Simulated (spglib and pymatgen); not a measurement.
Simulated powder pattern, Fe Kα, λ = 1.93735 Å (kinematic, ideal powder, no thermal factors, no anomalous dispersion; the 14 strongest lines at most, above 1 %, up to 2θ = 90°):

| 2θ (°) | I/Imax (%) |
|---|---|
| 20.47 | 39 |
| 21.07 | 14 |
| 38.41 | 55 |
| 38.78 | 16 |
| 40.06 | 50 |
| 42.90 | 100 |
| 43.18 | 75 |
| 45.57 | 19 |
| 45.82 | 11 |
| 49.52 | 12 |
| 54.27 | 12 |
| 56.25 | 14 |
| 64.13 | 14 |
| 68.01 | 16 |

Q: Which structure gives this pattern?
A) Cr2PIO4, P2₁/c (No. 14), a = 6.5280 Å, b = 6.4308 Å, c = 12.8207 Å, α = γ = 90.00°, β = 105.00°
B) Sr2PIO4, P2₁/c (No. 14), a = 9.2250 Å, b = 9.0198 Å, c = 8.5409 Å, α = γ = 90.00°, β = 112.51°
C) PPb2IO4, P2₁/c (No. 14), a = 9.1428 Å, b = 8.7917 Å, c = 8.6119 Å, α = γ = 90.00°, β = 111.40°
D) Ag4PIO4, P2₁/m (No. 11), a = 9.3163 Å, b = 6.9283 Å, c = 11.3148 Å, α = γ = 90.00°, β = 108.52°

A: D, Ag4PIO4, P2₁/m (No. 11), a = 9.3163 Å, b = 6.9283 Å, c = 11.3148 Å, α = γ = 90.00°, β = 108.52°

Other candidates: Sr2PIO4, DFT-relaxed, Materials Project mp-1202046; Cr2PIO4, DFT-relaxed, Materials Project mp-557217; PPb2IO4, DFT-relaxed, Materials Project mp-1200124.

The structure is the DFT-relaxed one (GGA, GGA+U or r2SCAN) of Materials Project entry mp-553924. By spglib and pymatgen, symprec 0.01 Å.
